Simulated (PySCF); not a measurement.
Gas-phase reaction: 2 Sn(OH)₂ + O₂ ⇌ 2 SnO + 4 OH

Computed with PySCF (xtb for GFN2) and rigid-rotor harmonic-oscillator thermochemistry at 1 bar. † marks an energy on the PBE0/def2-TZVP geometry and frequencies; other levels use their own. Open shells (unrestricted): O₂ (multiplicity 3), OH (multiplicity 2, electronic degeneracy 4); the rest are closed-shell singlets. GFN2 has no spin-polarisation term. Spin-orbit splitting is ignored; it lowers the true energy and changes the entropy of OH. B3LYP is the form with VWN-RPA correlation. Sn: scalar-relativistic def2 core potential, no spin-orbit coupling. Sn(OH)₂: computed as isolated molecules; such fragments, hydroxides, amides, oligomers or adducts are transient or little studied in the gas. The harmonic model lacks anharmonicity and excited electronic states, which grow with temperature; levels with a mode under 35 cm⁻¹ are left out. Internal rotation in Sn(OH)₂ is treated as a harmonic vibration of one conformer, which makes the entropy rough.

ΔH° and ΔS° at 298 K: B3LYP/def2-TZVP† 956 kJ, 405 J/K; GFN2-xTB 1219 kJ, 383 J/K; PBE/def2-TZVP† 1021 kJ, 405 J/K; PBE0/def2-QZVP† 994 kJ, 405 J/K.

With the heat capacities included, give log10 K (1 bar) at 600, 1000, 1400, 1600, 2500 K from B3LYP/def2-TZVP†, GFN2-xTB, PBE/def2-TZVP†, PBE0/def2-QZVP†.


| T (K) | B3LYP/def2-TZVP† | GFN2-xTB | PBE/def2-TZVP† | PBE0/def2-QZVP† |
|---|---|---|---|---|
| 600 | -62.0 | -86.2 | -67.8 | -65.4 |
| 1000 | -28.9 | -44.0 | -32.4 | -30.9 |
| 1400 | -14.9 | -26.1 | -17.3 | -16.3 |
| 1600 | -10.5 | -20.5 | -12.6 | -11.7 |
| 2500 | 0.3 | -6.6 | -1.0 | -0.5 |
